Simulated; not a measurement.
# Mg on Pt(111): change of the work function

Wanted: Δφ(θ) for Mg/Pt(111), starting from the hcp site.

Calculated with an electronic-structure code; plane-wave DFT, PBE, built-in PAW.

## 1. Set-up

The cell holds 4 atoms: 4 Pt. Its edges and angles: a = 2.772 Å, b = 2.772 Å, c = 24.790 Å, α = 90.0°, β = 90.0°, γ = 60.0°. Vacuum lies along c.

## 2. The clean slab

The bare slab comes first, as the zero from which every change is counted. The two lowest layers are held at bulk places and the upper ones relax. The dipole correction removes the false field that a one-sided slab makes across the periodic vacuum, so each face gets a flat vacuum level of its own.

input.yaml reads:

```yaml
crystal:
  lattice:
    - [2.7718585823, 0.0, 0.0]
    - [1.3859292911, 2.4004999479, 0.0]
    - [0.0, 0.0, 24.7896391657]
  atoms:
    - { symbol: Pt, position: [0.0, 0.0, 0.3630549013] }
    - { symbol: Pt, position: [0.3333333333, 0.3333333333, 0.4543516338] }
    - { symbol: Pt, position: [0.6666666667, 0.6666666667, 0.5456483662] }
    - { symbol: Pt, position: [0.0, 0.0, 0.6369450987] }
kpoints:
  mp_grid: { grid: [12, 12, 1] }
hamiltonian:
  xc: pbe
scf:
  occupations: { method: fermi_dirac, width: 0.1 }
  convergence: { dr2_threshold: 1.0e-08 }
efield:
  axis: 3
  dipole_correction: true
  ramp_position: 0.97
  ramp_width: 0.06
relax:
  f_tol: 0.02
  max_steps: 60
  constraints: [{ sites: [0, 1] }]
output:
  write_potential: true
  write_density: true
  volumetric_format: npy
```

On the command line:

```console
$ dft run input.yaml --threads 4 --pin off --max-ram 12288MiB --backend cpu --events-out ev --progress --plain --runs-dir out
```

Numbers of over 12 decimals in the logs are rounded to 6 here.

The program printed:

```text
Engine: dft, x86_64-unknown-linux-gnu
Pseudopotentials: kind: paw
Pseudopotential: Pt, paw, valence charge 18, recommended cutoff 420 eV (normal), Pt.paw
Functional definition: PBE
  parameter kappa = 0.804
  parameter beta = 0.066725
  exchange = pbe_x(kappa = kappa, mu = beta*pi^2/3)
  correlation = pbe_c(beta = beta)
Crystal: 4 atoms, lattice volume = 164.946 Å³
Basis set: ecut = 420 eV, 3263 PW (Γ), exchange–correlation on 40×40×360 points (8 copies of the dense FFT grid, shifted against one another)
Bands: 44, of which v1, the nominal top of the filled ones, is band 36 counted from 1 (35 counted from 0)
Symmetry: 6 space group operations
k-points: 19 of 144 (time reversal used)
Non-local potential: Pt, projectors of the file, l = 0: 3, l = 1: 2, l = 2: 2, l = 3: 1
PAW form: soft (Blöchl's): semilocal exchange-correlation on the pseudo side does not see the compensation charge
PAW one-centre angular grid: Pt, 590 points (default); XC on 64 Gauss nodes
Initial density: superposition of atomic densities (neutral atoms: chi_scale 0, normalization atom), corrected by the library's trained network
Initial wavefunctions: pseudopotential atomic-orbital guess
Functional: x = pbe(κ = 0.804, μ = 0.219515), c = pbe(β = 0.066725)
SCF iter   1: F=—  HF=-50090.991717 eV  |F-HF|=—  |Δ(HF+E_count)|=         —  Δρ=5.75e-3  dr2=3.09e-1  ethr=1.77e-3  p=0.000 e·Å  D=2.45e-13 V/Å  ΔV_dip=-0.00 eV  dr2_dipole=3.81e-7  V_vac-E_F(+/−)=5.23/5.23 eV  ⟨swp⟩=8.8  Hψ=3876  notcnv=0  defer=3
efield: sawtooth ramp at fractional position 0.9700 (set: `efield.ramp_position`, or a place that a band, a saddle search or an elastic batch's reference lends), width 0.0600; the density the first Hamiltonian is built on has a dipole p = 0.000 e·Å; the dipole correction subtracts the counter field D = 2.45e-13 V/Å, which shifts the + side's vacuum level by -0.00 eV against the − side's; the planar-averaged density in the ramp window peaks in size at 7.4e-6 e/Å³
preconditioner: auto → LDOS  [metal: Δε(μ)=0.021 eV  Ē_g=7.789 eV  σ=0.100 eV  W_gap=0.05  n_scr=18 (ndim 8)  ℏωp=18.3 eV  f_vac=0.582  D(μ)=6.47/eV (n_scr^D=38)  β→1.0]
SCF iter   2: F=—  HF=-50090.990101 eV  |F-HF|=—  |Δ(HF+E_count)|=   1.62e-3  Δρ=3.29e-3  dr2=3.42e-2  ethr=4.29e-4  p=-0.000 e·Å  D=-9.35e-6 V/Å  ΔV_dip=0.00 eV  dr2_dipole=9.83e-8  V_vac-E_F(+/−)=5.71/5.71 eV  ⟨swp⟩=2.5  Hψ=1067  notcnv=0  defer=17
SCF iter   3: F=—  HF=-50090.987449 eV  |F-HF|=—  |Δ(HF+E_count)|=   2.65e-3  Δρ=1.41e-3  dr2=2.98e-2  ethr=4.75e-5  p=0.000 e·Å  D=7.75e-6 V/Å  ΔV_dip=-0.00 eV  dr2_dipole=2.72e-8  V_vac-E_F(+/−)=5.60/5.60 eV  ⟨swp⟩=2.6  Hψ=1528  notcnv=0  defer=17
SCF iter   4: F=—  HF=-50090.985225 eV  |F-HF|=—  |Δ(HF+E_count)|=   2.22e-3  Δρ=6.04e-4  dr2=1.66e-3  ethr=4.14e-5  p=-0.000 e·Å  D=-5.49e-7 V/Å  ΔV_dip=0.00 eV  dr2_dipole=9.84e-11  V_vac-E_F(+/−)=5.69/5.69 eV  ⟨swp⟩=2.1  Hψ=1183  notcnv=0  defer=17
SCF iter   5: F=—  HF=-50090.985132 eV  |F-HF|=—  |Δ(HF+E_count)|=   9.30e-5  Δρ=2.71e-4  dr2=8.45e-5  ethr=2.30e-6  p=-0.000 e·Å  D=-3.79e-7 V/Å  ΔV_dip=0.00 eV  dr2_dipole=9.16e-10  V_vac-E_F(+/−)=5.68/5.68 eV  ⟨swp⟩=2.7  Hψ=1289  notcnv=0  defer=17
SCF iter   6: F=—  HF=-50090.985170 eV  |F-HF|=—  |Δ(HF+E_count)|=   3.86e-5  Δρ=4.16e-5  dr2=6.88e-6  ethr=1.17e-7  p=-0.000 e·Å  D=-3.58e-7 V/Å  ΔV_dip=0.00 eV  dr2_dipole=3.87e-10  V_vac-E_F(+/−)=5.66/5.66 eV  ⟨swp⟩=2.3  Hψ=1268  notcnv=0  defer=17
SCF iter   7: F=—  HF=-50090.985173 eV  |F-HF|=—  |Δ(HF+E_count)|=   2.69e-6  Δρ=1.19e-5  dr2=1.40e-7  ethr=9.56e-9  p=-0.000 e·Å  D=-6.46e-8 V/Å  ΔV_dip=0.00 eV  dr2_dipole=8.82e-11  V_vac-E_F(+/−)=5.66/5.66 eV  ⟨swp⟩=2.1  Hψ=1242  notcnv=0  defer=15
SCF iter   8: F=-50090.985173 eV  HF=-50090.985173 eV  |F-HF|=5.50e-8  |Δ(HF+E_count)|=   2.84e-7  Δρ=3.95e-6  dr2=8.82e-9  ethr=1.39e-11  p=0.000 e·Å  D=2.49e-9 V/Å  ΔV_dip=-0.00 eV  dr2_dipole=1.15e-11  V_vac-E_F(+/−)=5.66/5.66 eV  ⟨swp⟩=8.6  Hψ=6852  notcnv=0
SCF 1 converged in 8 iterations: F = -50090.985173 eV  dr2 = 8.82e-9
  greatest PAW one-centre occupation: 1.000 electrons in one spin orbital (limit 2), on the Pt atom at site 2 (counted from 0), in its partial waves of l = 0
relax step   1: F+E_penalty+E_count = -50090.98517332 eV  Δ(F+E_penalty+E_count) = +0.000e0 eV  max|allowed force component| = 4.882e-1 eV/Å  Δτ_max = 0.0000 Å  (8 SCF iters, accepted)
Initial density: handed on by an earlier stage of this run
Initial wavefunctions: those handed on with the density
iter 1 solved again at ethr=6.41e-4 eV; its pass at ethr=3.10e-3 eV (dr2=4.62e-1 eV) is discarded
SCF iter   1: F=—  HF=-50091.029104 eV  |F-HF|=—  |Δ(HF+E_count)|=         —  Δρ=1.16e-2  dr2=4.80e-1  ethr=6.41e-4  p=0.000 e·Å  D=2.72e-7 V/Å  ΔV_dip=-0.00 eV  dr2_dipole=1.45e-1  V_vac-E_F(+/−)=5.71/5.71 eV  ⟨swp⟩=1.3  Hψ=3370  notcnv=0  defer=8
efield: sawtooth ramp at fractional position 0.9700 (set: `efield.ramp_position`, or a place that a band, a saddle search or an elastic batch's reference lends), width 0.0600; the density the first Hamiltonian is built on has a dipole p = 0.000 e·Å; the dipole correction subtracts the counter field D = 2.72e-7 V/Å, which shifts the + side's vacuum level by -0.00 eV against the − side's; the planar-averaged density in the ramp window peaks in size at 3.0e-6 e/Å³
preconditioner: auto → LDOS  [metal: Δε(μ)=0.019 eV  Ē_g=7.721 eV  σ=0.100 eV  W_gap=0.05  n_scr=18 (ndim 8)  ℏωp=18.3 eV  f_vac=0.575  D(μ)=6.64/eV (n_scr^D=50)  β→1.0]
SCF iter   2: F=—  HF=-50091.023854 eV  |F-HF|=—  |Δ(HF+E_count)|=   5.25e-3  Δρ=5.67e-3  dr2=1.45e-1  ethr=6.41e-4  p=0.004 e·Å  D=4.87e-3 V/Å  ΔV_dip=-0.12 eV  dr2_dipole=2.41e-2  V_vac-E_F(+/−)=5.55/5.67 eV  ⟨swp⟩=2.2  Hψ=1413  notcnv=0  defer=8
SCF iter   3: F=—  HF=-50091.004022 eV  |F-HF|=—  |Δ(HF+E_count)|=   1.98e-2  Δρ=2.86e-3  dr2=4.20e-2  ethr=2.02e-4  p=-0.007 e·Å  D=-7.20e-3 V/Å  ΔV_dip=0.18 eV  dr2_dipole=8.42e-5  V_vac-E_F(+/−)=5.86/5.68 eV  ⟨swp⟩=2.5  Hψ=1442  notcnv=0  defer=8
SCF iter   4: F=—  HF=-50090.997102 eV  |F-HF|=—  |Δ(HF+E_count)|=   6.92e-3  Δρ=9.64e-4  dr2=2.01e-3  ethr=5.84e-5  p=-0.003 e·Å  D=-3.38e-3 V/Å  ΔV_dip=0.08 eV  dr2_dipole=4.64e-5  V_vac-E_F(+/−)=5.76/5.68 eV  ⟨swp⟩=2.2  Hψ=1278  notcnv=0  defer=9
SCF iter   5: F=—  HF=-50090.996552 eV  |F-HF|=—  |Δ(HF+E_count)|=   5.49e-4  Δρ=2.91e-4  dr2=3.62e-4  ethr=2.79e-6  p=-0.003 e·Å  D=-2.80e-3 V/Å  ΔV_dip=0.07 eV  dr2_dipole=2.93e-5  V_vac-E_F(+/−)=5.74/5.68 eV  ⟨swp⟩=2.4  Hψ=1502  notcnv=0  defer=14
[...]
SCF iter   5: F=—  HF=-50091.007553 eV  |F-HF|=—  |Δ(HF+E_count)|=   1.07e-4  Δρ=1.80e-4  dr2=2.14e-4  ethr=1.16e-6  p=-0.001 e·Å  D=-7.97e-4 V/Å  ΔV_dip=0.02 eV  dr2_dipole=3.83e-6  V_vac-E_F(+/−)=5.69/5.67 eV  ⟨swp⟩=3.1  Hψ=1402  notcnv=0  defer=18
SCF iter   6: F=—  HF=-50091.007551 eV  |F-HF|=—  |Δ(HF+E_count)|=   1.86e-6  Δρ=9.20e-5  dr2=5.87e-5  ethr=2.97e-7  p=-0.001 e·Å  D=-1.00e-3 V/Å  ΔV_dip=0.02 eV  dr2_dipole=6.28e-8  V_vac-E_F(+/−)=5.70/5.67 eV  ⟨swp⟩=1.1  Hψ=836  notcnv=0  defer=18
SCF iter   7: F=—  HF=-50091.007561 eV  |F-HF|=—  |Δ(HF+E_count)|=   1.05e-5  Δρ=3.49e-5  dr2=1.06e-5  ethr=8.15e-8  p=-0.001 e·Å  D=-1.10e-3 V/Å  ΔV_dip=0.03 eV  dr2_dipole=8.94e-8  V_vac-E_F(+/−)=5.70/5.67 eV  ⟨swp⟩=1.3  Hψ=850  notcnv=0  defer=18
SCF iter   8: F=—  HF=-50091.007542 eV  |F-HF|=—  |Δ(HF+E_count)|=   1.95e-5  Δρ=1.21e-5  dr2=9.32e-7  ethr=1.47e-8  p=-0.001 e·Å  D=-1.07e-3 V/Å  ΔV_dip=0.03 eV  dr2_dipole=4.25e-9  V_vac-E_F(+/−)=5.70/5.67 eV  ⟨swp⟩=1.3  Hψ=861  notcnv=0  defer=18
SCF iter   9: F=—  HF=-50091.007565 eV  |F-HF|=—  |Δ(HF+E_count)|=   2.35e-5  Δρ=4.45e-6  dr2=4.80e-8  ethr=1.29e-9  p=-0.001 e·Å  D=-1.05e-3 V/Å  ΔV_dip=0.03 eV  dr2_dipole=2.20e-11  V_vac-E_F(+/−)=5.70/5.67 eV  ⟨swp⟩=2.0  Hψ=1208  notcnv=0  defer=17
SCF iter  10: F=-50091.007565 eV  HF=-50091.007565 eV  |F-HF|=8.50e-9  |Δ(HF+E_count)|=   3.09e-8  Δρ=1.25e-6  dr2=6.42e-9  ethr=1.39e-11  p=-0.001 e·Å  D=-1.05e-3 V/Å  ΔV_dip=0.03 eV  dr2_dipole=6.74e-10  V_vac-E_F(+/−)=5.70/5.67 eV  ⟨swp⟩=10.8  Hψ=6133  notcnv=0
SCF 3 converged in 10 iterations: F = -50091.007565 eV  dr2 = 6.42e-9
relax step   3: F+E_penalty+E_count = -50091.00756550 eV  Δ(F+E_penalty+E_count) = -1.103e-2 eV  max|allowed force component| = 7.115e-2 eV/Å  Δτ_max = 0.0918 Å  (10 SCF iters, accepted)
SCF iter   1: F=—  HF=-50091.008202 eV  |F-HF|=—  |Δ(HF+E_count)|=         —  Δρ=8.74e-4  dr2=5.06e-3  ethr=8.17e-5  p=-0.001 e·Å  D=-1.05e-3 V/Å  ΔV_dip=0.03 eV  dr2_dipole=1.69e-3  V_vac-E_F(+/−)=5.70/5.68 eV  ⟨swp⟩=2.1  Hψ=1462  notcnv=0  defer=18
efield: sawtooth ramp at fractional position 0.9700 (set: `efield.ramp_position`, or a place that a band, a saddle search or an elastic batch's reference lends), width 0.0600; the density the first Hamiltonian is built on has a dipole p = -0.001 e·Å; the dipole correction subtracts the counter field D = -1.05e-3 V/Å, which shifts the + side's vacuum level by +0.03 eV against the − side's; the planar-averaged density in the ramp window peaks in size at 2.0e-6 e/Å³
preconditioner: auto → LDOS  [metal: Δε(μ)=0.023 eV  Ē_g=7.759 eV  σ=0.100 eV  W_gap=0.06  n_scr=18 (ndim 8)  ℏωp=18.3 eV  f_vac=0.578  D(μ)=6.69/eV (n_scr^D=50)  β→1.0]
SCF iter   2: F=—  HF=-50091.008105 eV  |F-HF|=—  |Δ(HF+E_count)|=   9.76e-5  Δρ=3.88e-4  dr2=1.13e-3  ethr=7.03e-6  p=-0.001 e·Å  D=-6.34e-4 V/Å  ΔV_dip=0.02 eV  dr2_dipole=3.13e-4  V_vac-E_F(+/−)=5.69/5.67 eV  ⟨swp⟩=2.1  Hψ=1263  notcnv=0  defer=18
SCF iter   3: F=—  HF=-50091.008016 eV  |F-HF|=—  |Δ(HF+E_count)|=   8.92e-5  Δρ=2.54e-4  dr2=3.19e-4  ethr=1.57e-6  p=-0.002 e·Å  D=-1.78e-3 V/Å  ΔV_dip=0.04 eV  dr2_dipole=1.14e-6  V_vac-E_F(+/−)=5.72/5.67 eV  ⟨swp⟩=2.1  Hψ=1334  notcnv=0  defer=18
SCF iter   4: F=—  HF=-50091.007965 eV  |F-HF|=—  |Δ(HF+E_count)|=   5.06e-5  Δρ=5.52e-5  dr2=1.73e-5  ethr=4.43e-7  p=-0.001 e·Å  D=-1.25e-3 V/Å  ΔV_dip=0.03 eV  dr2_dipole=8.32e-7  V_vac-E_F(+/−)=5.70/5.67 eV  ⟨swp⟩=2.6  Hψ=1384  notcnv=0  defer=18
SCF iter   5: F=—  HF=-50091.007946 eV  |F-HF|=—  |Δ(HF+E_count)|=   1.97e-5  Δρ=2.60e-5  dr2=4.55e-6  ethr=2.40e-8  p=-0.001 e·Å  D=-1.28e-3 V/Å  ΔV_dip=0.03 eV  dr2_dipole=1.21e-7  V_vac-E_F(+/−)=5.70/5.67 eV  ⟨swp⟩=2.7  Hψ=1356  notcnv=0  defer=18
SCF iter   6: F=—  HF=-50091.007983 eV  |F-HF|=—  |Δ(HF+E_count)|=   3.73e-5  Δρ=1.36e-5  dr2=1.33e-6  ethr=6.32e-9  p=-0.001 e·Å  D=-1.27e-3 V/Å  ΔV_dip=0.03 eV  dr2_dipole=2.86e-9  V_vac-E_F(+/−)=5.70/5.67 eV  ⟨swp⟩=1.2  Hψ=826  notcnv=0  defer=18
SCF iter   7: F=—  HF=-50091.007983 eV  |F-HF|=—  |Δ(HF+E_count)|=   1.03e-7  Δρ=5.22e-6  dr2=2.29e-7  ethr=1.84e-9  p=-0.001 e·Å  D=-1.26e-3 V/Å  ΔV_dip=0.03 eV  dr2_dipole=3.74e-9  V_vac-E_F(+/−)=5.70/5.67 eV  ⟨swp⟩=1.2  Hψ=830  notcnv=0  defer=18
SCF iter   8: F=—  HF=-50091.007983 eV  |F-HF|=—  |Δ(HF+E_count)|=   2.13e-8  Δρ=1.99e-6  dr2=1.78e-8  ethr=3.19e-10  p=-0.001 e·Å  D=-1.27e-3 V/Å  ΔV_dip=0.03 eV  dr2_dipole=2.51e-10  V_vac-E_F(+/−)=5.70/5.67 eV  ⟨swp⟩=1.3  Hψ=909  notcnv=0  defer=18
SCF iter   9: F=-50091.007983 eV  HF=-50091.007983 eV  |F-HF|=3.22e-9  |Δ(HF+E_count)|=   1.65e-8  Δρ=5.77e-7  dr2=7.86e-10  ethr=1.39e-11  p=-0.001 e·Å  D=-1.27e-3 V/Å  ΔV_dip=0.03 eV  dr2_dipole=3.23e-12  V_vac-E_F(+/−)=5.70/5.67 eV  ⟨swp⟩=9.9  Hψ=5733  notcnv=0
SCF 4 converged in 9 iterations: F = -50091.007983 eV  dr2 = 7.86e-10
relax step   4: F+E_penalty+E_count = -50091.00798290 eV  Δ(F+E_penalty+E_count) = -4.174e-4 eV  max|allowed force component| = 3.488e-4 eV/Å  Δτ_max = 0.0131 Å  (9 SCF iters, accepted)
NSCF: frozen V_eff on 19 k-points
the band table was solved once a step of the walk had ended and its energy, with any forces and stress, was formed, with the checks that follow a solve (4584 applications of the Hamiltonian). They found nothing against the state; the energy, forces and stress were not computed again (output.eigenvalues in the input reference)
SCF converged after 9 iterations
Free energy (F): -50091.007983 eV
Harris-Foulkes:  -50091.007983 eV  (|F-HF|=3.22e-9)
Internal energy: -50090.790083 eV  (E = F + TS)
E sigma→0 (E₀):  -50090.899033 eV
Entropy (-TS):   -0.217900 eV (-54.475 meV/atom)
Fermi energy:    4.900471 eV
Dipole field:    D = -0.001268 V/Å  (p = -0.001156 e·Å, saw-weighted, corrected)
Work function:   Φ+ = 5.7030 eV   Φ− = 5.6716 eV
Levels:          The Fermi level and band energies are counted from a zero that moves with the ramp; work functions are not
--- Per-component energies (eV) ---
  E_band       = -1818.910558
  E_kinetic    = 2546.761398
  E_local      = -123966.042189  (includes V_loc(G=0)·N_el)
  E_nonlocal   = 800.189995
  E_hartree    = 60581.100997
  E_xc         = -1044.614578
  E_vxc        = -1207.827318  (∫ρ·V_xc dr)
  E_paw        = -37816.082998  (= ΣΔE_a)
  E_vpaw       = -1154.195293  (= ΣTr[D̂ρ^β])
  E_aug_tail   = 0.000812  (compensation charges beyond the density's cutoff)
  E_efield     = 0.000001  (sawtooth field / dipole correction)
  E_vefield    = 0.003641  (∫n·V_field dr)
  E_ewald      = 48807.896479
  E_smearing   = -0.217900  (= −TS)
  E_closure    = 0.000000  (closes the sum)
  Σ components = -50091.007983   (vs F -50091.007983, Δ=0.00e0)
--- Forces (eV/Å), atoms counted from 1 ---
  atom   1  Pt    -0.00000000    -0.00000000    -0.48014114
  atom   2  Pt     0.00000000    -0.00000000     0.47992543
  atom   3  Pt    -0.00000000    -0.00000000     0.00034883
  atom   4  Pt     0.00000000     0.00000000    -0.00014207
  max |Σ_I F_I| component: 8.96e-6 eV/Å
--- Band table (eV; the first three rows and the last of 19) ---
  k-point 0: bands = [... 32 lower, 3.3721, 3.7295, 3.7295, 4.4538, 4.4538, 4.4677, 4.8736, 4.8736, ... 4 higher]
  k-point 1: bands = [... 32 lower, 3.2564, 3.5694, 3.7370, 3.8498, 4.2372, 4.4477, 4.8839, 5.4119, ... 4 higher]
  k-point 2: bands = [... 32 lower, 3.0456, 3.1540, 3.4980, 3.7132, 4.4250, 4.6025, 4.9064, 6.3631, ... 4 higher]
  k-point 18: bands = [... 32 lower, 4.2535, 4.5924, 4.6084, 4.6216, 9.8513, 9.8824, 9.8903, 10.6257, ... 4 higher]
--- Relaxed structure (4 steps of the walk, 4 accepted, 0 SCFs on fresh bases) ---
  F+E_penalty+E_count = -50091.00798290 eV   max|allowed force component| = 3.488e-4 eV/Å
  atoms:
    - { symbol: Pt, position: [0.0, 0.0, 0.363055] }
    - { symbol: Pt, position: [0.333333, 0.333333, 0.454352] }
    - { symbol: Pt, position: [0.666667, 0.666667, 0.547405] }
    - { symbol: Pt, position: [1.7860744024394273e-18, -8.930372012197117e-19, 0.641619] }
```

Elapsed: 14 s, on 4 threads of Intel Xeon Platinum 8559C (Emerald Rapids), shared host; peak memory 0.56 GiB; 53 s of CPU time.

The steps of the relaxation:

| step | energy less that of the first step (eV) | largest force component (eV/Å) |
| --- | --- | --- |
| 1 | 0.0000 | 0.4882 |
| 2 | -0.0114 | 0.3306 |
| 3 | -0.0224 | 0.0711 |
| 4 | -0.0228 | 0.0003 |

Forces are held to the 6 operations that the run works with; a distortion that breaks them can't arise in this run.

The atoms that moved most (Å):

| atom | dx | dy | dz | length |
| --- | --- | --- | --- | --- |
| Pt4 | 0.000 | 0.000 | 0.116 | 0.116 |
| Pt3 | 0.000 | 0.000 | 0.044 | 0.044 |

Numbers from this step:

```
energy at zero smearing        : -50090.8990 eV
work function, upper face      : 5.703 eV
work function, lower face      : 5.672 eV
dipole along the normal        : -0.001156 e·Å
step between the vacuum levels : 0.03144 eV
```

Running mean over 2.263 Å of the planar mean; the ramp of the sawtooth is left out. Table of electron's electrostatic potential energy less the Fermi level by z:

| z (Å) | electron's electrostatic potential energy less the Fermi level (eV) |
| --- | --- |
| 3.5 | 5.67 |
| 4.0 | 5.67 |
| 4.5 | 5.67 |
| 5.0 | 5.67 |
| 5.5 | 5.66 |
| 6.0 | 5.61 |
| 6.5 | 5.42 |
| 7.0 | 4.60 |
| 7.5 | 1.20 |
| 8.0 | -4.97 |
| 8.5 | -9.97 |
| 9.0 | -11.6 |
| 9.5 | -11.9 |
| 10.0 | -12.1 |
| 10.5 | -12.1 |
| 11.0 | -12.2 |
| 11.5 | -12.1 |
| 12.0 | -11.8 |
| 12.5 | -11.7 |
| 13.0 | -11.9 |
| 13.5 | -12.1 |
| 14.0 | -11.8 |
| 14.5 | -11.2 |
| 15.0 | -11.2 |
| 15.5 | -11.5 |
| 16.0 | -11.3 |
| 16.5 | -9.22 |
| 17.0 | -3.69 |
| 17.5 | 2.21 |
| 18.0 | 4.90 |
| 18.5 | 5.51 |
| 19.0 | 5.66 |
| 19.5 | 5.69 |
| 20.0 | 5.70 |
| 20.5 | 5.70 |
| 21.0 | 5.70 |
| 21.5 | 5.70 |

The relaxation took 4 steps and lowered the energy by 0.023 eV; the largest force on the free atoms ends at 3.5e-4 eV/Å.

The work function of the upper face is 5.70 eV.

(Continued in part 2 of 5.)

[Logs are printed without paths, hosts, clocks, repeated set-up lines and the standing remarks that a program may print on its own settings, such as how far it seeks lower states.]

[Hosts, paths, dates, database ids (printed as entryN), source tags and the programs' standing remarks are cut or masked in the printed files.]

[Maps of the electrostatic potential energy from the program leave out the sawtooth potential of an applied field or a dipole correction, so their vacuum need not be flat; planar profiles and work functions include it.]
